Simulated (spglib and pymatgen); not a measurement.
Space group Imma (No. 74); a = 10.688 Å, b = 13.646 Å, c = 6.723 Å, α = β = γ = 90.00°

```json
[
 {"atom": "Ba", "site": "4e", "symmetry": "mm2", "x": "0.0000", "y": "0.2500", "z": "0.3907"},
 {"atom": "Fe", "site": "4a", "symmetry": "2/m..", "x": "0.0000", "y": "0.0000", "z": "0.0000"},
 {"atom": "Fe", "site": "8g", "symmetry": ".2.", "x": "0.2500", "y": "0.6321", "z": "0.2500"},
 {"atom": "P", "site": "8g", "symmetry": ".2.", "x": "0.2500", "y": "0.0720", "z": "0.2500"},
 {"atom": "P", "site": "4e", "symmetry": "mm2", "x": "0.0000", "y": "0.7500", "z": "0.1042"},
 {"atom": "O", "site": "8i", "symmetry": ".m.", "x": "0.1172", "y": "0.7500", "z": "0.2422"},
 {"atom": "O", "site": "8h", "symmetry": "m..", "x": "0.0000", "y": "0.1564", "z": "0.0260"},
 {"atom": "O", "site": "16j", "symmetry": "1", "x": "0.1377", "y": "0.5009", "z": "0.2060"},
 {"atom": "O", "site": "16j", "symmetry": "1", "x": "0.2839", "y": "0.1343", "z": "0.0673"}
]
```

Question: What layers does a cut along (001) meet, and what is the surface unit cell?

Answer: Surface mesh 10.688 Å × 13.646 Å, angle 90.0°, area 145.84 Å². The stacking repeats (up to a lateral shift) every 3.361 Å. Layers (atoms within 0.1 Å grouped), per mesh:

```tsv
layer	height (Å)	atoms	gap to next (Å)
1	0.00	O4	0.30
2	0.30	O4 Fe4 P4	0.30
3	0.59	O4	0.67
4	1.26	Ba P	0.27
5	1.52	O4	0.28
6	1.80	O2	0.17
7	1.98	Fe2	0.17
8	2.15	O2	0.28
9	2.43	O4	0.27
10	2.69	P Ba	0.67
```

Coordinates from mp-1194498 of the Materials Project (computed, not measured). (spglib and pymatgen; tolerance 0.01 Å.)
